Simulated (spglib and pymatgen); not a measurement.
Space group P4/nmm, origin choice 1 (No. 129); a = b = 3.920 Å, c = 8.631 Å, α = β = γ = 90.00°

```tsv
atom	site	symmetry	x	y	z
Eu	2c	4mm	0.0000	0.5000	0.3235
Cu	2a	-4m2	0.0000	0.0000	0.0000
S	2c	4mm	0.5000	0.0000	0.1650
F	2b	-4m2	0.5000	0.5000	0.5000
```

Task: List the strongest reflections for Cu Kα radiation (λ = 1.54184 Å).

Result: Simulated powder pattern, Cu Kα, λ = 1.54184 Å (kinematic, ideal powder, no thermal factors, no anomalous dispersion; the 30 strongest lines at most, above 1 %, up to 2θ = 90°):

```tsv
2θ (°)	d (Å)	I/Imax (%)	hkl
24.95	3.569	84	(101)
30.81	2.902	100	(102)
31.09	2.877	29	(003)
32.29	2.772	18	(110)
33.97	2.639	34	(111)
38.60	2.332	92	(112)
45.44	1.996	7.2	(113)
46.32	1.960	52	(200)
48.14	1.890	38	(104)
53.32	1.718	23	(211)
53.84	1.703	18	(114)
56.67	1.624	34	(212)
56.84	1.620	22	(203)
58.42	1.580	4.1	(105)
63.49	1.465	12	(115)
64.82	1.438	8.3	(006)
67.58	1.386	16	(220)
69.02	1.361	25	(214)
73.26	1.292	4.4	(301)
74.28	1.277	3.0	(116)
76.10	1.251	7.2	(302)
76.25	1.249	9.2	(223)
76.90	1.240	3.5	(310)
77.62	1.230	3.5	(215)
77.84	1.227	6.4	(311)
80.63	1.192	19	(312)
81.91	1.176	4.3	(107)
83.33	1.160	16	(206)
85.24	1.139	2.5	(313)
87.21	1.118	7.1	(304)
```

Coordinates from mp-21354 of the Materials Project (computed, not measured). (spglib and pymatgen; tolerance 0.01 Å.)
